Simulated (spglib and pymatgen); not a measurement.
```cif
data_Pr2S12Tb2Yb4
_chemical_formula_sum 'Tb2 Yb4 Pr2 S12'
_space_group_name_H-M_alt 'P21/m'
_space_group_IT_number 11
_space_group_name_Hall '-P 2yb'
_cell_length_a 11.00269
_cell_length_b 4.13894
_cell_length_c 11.48700
_cell_angle_alpha 90.000
_cell_angle_beta 104.820
_cell_angle_gamma 90.000
loop_
_atom_site_label
_atom_site_type_symbol
_atom_site_symmetry_multiplicity
_atom_site_Wyckoff_symbol
_atom_site_fract_x
_atom_site_fract_y
_atom_site_fract_z
_atom_site_occupancy
Tb1 Tb 2 e 0.16890 0.75000 0.03150 1
Yb1 Yb 2 e 0.05320 0.25000 0.64910 1
Yb2 Yb 2 e 0.32430 0.25000 0.41290 1
Pr1 Pr 2 e 0.52570 0.75000 0.18070 1
S1 S 2 e 0.37160 0.25000 0.03210 1
S2 S 2 e 0.05040 0.25000 0.89580 1
S3 S 2 e 0.30160 0.75000 0.25920 1
S4 S 2 e 0.72100 0.25000 0.27160 1
S5 S 2 e 0.59570 0.25000 0.38420 1
S6 S 2 e 0.09660 0.25000 0.42800 1
```

**Question.** Do the factor-group analysis of the Γ-point phonons.

**Answer.** Point group 2/m, 20 atoms in the primitive cell, 60 modes. Γ = 20Ag + 10Bg + 10Au + 20Bu. Acoustic: Au + 2Bu. IR active: 9Au + 18Bu. Raman active: 20Ag + 10Bg. Silent: none. (Labels as in phonopy's character tables, standard setting.)

The structure is the DFT-relaxed one (GGA, GGA+U or r2SCAN) of Materials Project entry mp-13292. Worked out with spglib and pymatgen to 0.01 Å.
